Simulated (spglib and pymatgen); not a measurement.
# Tm2NiSn6 structure problem

```
CELL_PARAMETERS angstrom
      2.15733   -11.27646     0.00000
      2.15733    11.27646     0.00000
      0.00000     0.00000     4.35858
ATOMIC_POSITIONS crystal
  Tm 0.17714 0.82286 0.00000
  Tm 0.82286 0.17714 0.00000
  Ni 0.50000 0.50000 0.50000
  Sn 0.43032 0.56968 0.00000
  Sn 0.56968 0.43032 0.00000
  Sn 0.07018 0.92982 0.50000
  Sn 0.92982 0.07018 0.50000
  Sn 0.70574 0.29426 0.50000
  Sn 0.29426 0.70574 0.50000
```

Problem. Write the same structure as an XYZ file.

Solution. 
```xyz
9
Lattice="2.1573 -11.2765 0.0000 2.1573 11.2765 0.0000 0.0000 0.0000 4.3586" Properties=species:S:1:pos:R:3 pbc="T T T"
Tm     2.1573     7.2814     0.0000
Tm     2.1573    -7.2814     0.0000
Ni     2.1573     0.0000     2.1793
Sn     2.1573     1.5715     0.0000
Sn     2.1573    -1.5715     0.0000
Sn     2.1573     9.6937     2.1793
Sn     2.1573    -9.6937     2.1793
Sn     2.1573    -4.6400     2.1793
Sn     2.1573     4.6400     2.1793
```

Coordinates from mp-1079270 of the Materials Project (computed, not measured). By spglib and pymatgen, symprec 0.01 Å.
